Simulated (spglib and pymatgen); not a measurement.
Space group R-3m, hexagonal axes (No. 166); a = 4.332 Å, b = 4.332 Å, c = 38.983 Å, α = 90.00°, β = 90.00°, γ = 120.00°

```csv
atom,site,symmetry,x,y,z
Bi,3a,-3m,0.0000,0.0000,0.0000
Bi,6c,3m,0.0000,0.0000,0.4262
Se,6c,3m,0.0000,0.0000,0.1281
Se,6c,3m,0.0000,0.0000,0.2916
```

### Question
Expand the sites to the full conventional cell.

### Answer
21 atoms, in fractional coordinates:

| atom | x | y | z |
|---|---|---|---|
| Bi | 0.0000 | 0.0000 | 0.0000 |
| Bi | 0.3333 | 0.6667 | 0.6667 |
| Bi | 0.6667 | 0.3333 | 0.3333 |
| Bi | 0.0000 | 0.0000 | 0.4262 |
| Bi | 0.0000 | 0.0000 | 0.5738 |
| Bi | 0.3333 | 0.6667 | 0.0929 |
| Bi | 0.3333 | 0.6667 | 0.2405 |
| Bi | 0.6667 | 0.3333 | 0.7595 |
| Bi | 0.6667 | 0.3333 | 0.9071 |
| Se | 0.0000 | 0.0000 | 0.1281 |
| Se | 0.0000 | 0.0000 | 0.8719 |
| Se | 0.3333 | 0.6667 | 0.5386 |
| Se | 0.3333 | 0.6667 | 0.7948 |
| Se | 0.6667 | 0.3333 | 0.2052 |
| Se | 0.6667 | 0.3333 | 0.4614 |
| Se | 0.0000 | 0.0000 | 0.2916 |
| Se | 0.0000 | 0.0000 | 0.7084 |
| Se | 0.3333 | 0.6667 | 0.3751 |
| Se | 0.3333 | 0.6667 | 0.9583 |
| Se | 0.6667 | 0.3333 | 0.0417 |
| Se | 0.6667 | 0.3333 | 0.6249 |

Structure: Materials Project mp-542615, relaxed with DFT. By spglib and pymatgen, symprec 0.01 Å.
